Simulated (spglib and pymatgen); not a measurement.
# LaZn2: one structure

This cell was written in a non-standard basis with a shifted origin.

```yaml
crystal:
  lattice:
    - [0.44354, -6.23438, 4.31850]
    - [5.23352, 3.29133, 4.21399]
    - [0.73186, 5.61452, 1.34806]
  atoms:
    - { symbol: La, position: [0.70635, 0.51124, 0.21642] }
    - { symbol: La, position: [0.20635, 0.42714, 0.21642] }
    - { symbol: Zn, position: [0.39363, 0.80537, 0.21642] }
    - { symbol: Zn, position: [0.89363, 0.13301, 0.21642] }
    - { symbol: Zn, position: [0.01907, 0.80537, 0.21642] }
    - { symbol: Zn, position: [0.51907, 0.13301, 0.21642] }
```

What is the symmetry of this crystal? Give space group, standard cell and sites.

Orthorhombic, point group mmm, Pearson symbol oI12; the primitive cell holds 6 atoms. Sites, in one of the equivalent choices of origin:

Space group Imma (No. 74); a = 4.670 Å, b = 7.597 Å, c = 7.482 Å, α = β = γ = 90.00°

```csv
atom,site,symmetry,x,y,z
La,4e,mm2,0.0000,0.2500,0.5420
Zn,8h,m..,0.0000,0.0627,0.1638
```

Coordinates from mp-567258 of the Materials Project (computed, not measured). Analysis: spglib and pymatgen, 0.01 Å.
